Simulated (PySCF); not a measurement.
Constitutional and geometric isomers with formula C2H3NO. Isolated molecules, 0 K electronic values unless said otherwise. One relaxed conformer stands for each flexible species; it need not be the lowest. Strings in code marks are SMILES.

The T1 excitation (TDA) from two functionals at the same geometries (B3LYP-D3(BJ)/def2-TZVP), both in PySCF: PBE-D3(BJ)/def2-TZVP and B3LYP-D3(BJ)/def2-TZVP. B3LYP has the VWN-RPA correlation part, as in Gaussian. Excitations are Tamm–Dancoff values on a coarser integration grid. The basis has no diffuse functions, so Rydberg states are missing or too high.

```csv
species,B3LYP-D3(BJ)/def2-TZVP (eV)
`C1(/OC1)=N\[H]`,5.48
`N=C=CO`,2.82
`NC#CO`,4.95
`NC=C=O`,3.11
```

Question: What does PBE-D3(BJ)/def2-TZVP give for each?

Answer: 
- `C1(/OC1)=N\[H]`: 5.45
- `N=C=CO`: 2.63
- `NC#CO`: 4.48
- `NC=C=O`: 3.03
Over these rows, drawn at random from the members with no instability flagged (it was tested for open shells, ions and some series alone), PBE minus B3LYP-D3(BJ): mean -0.19 eV, from -0.47 eV to -0.03 eV.
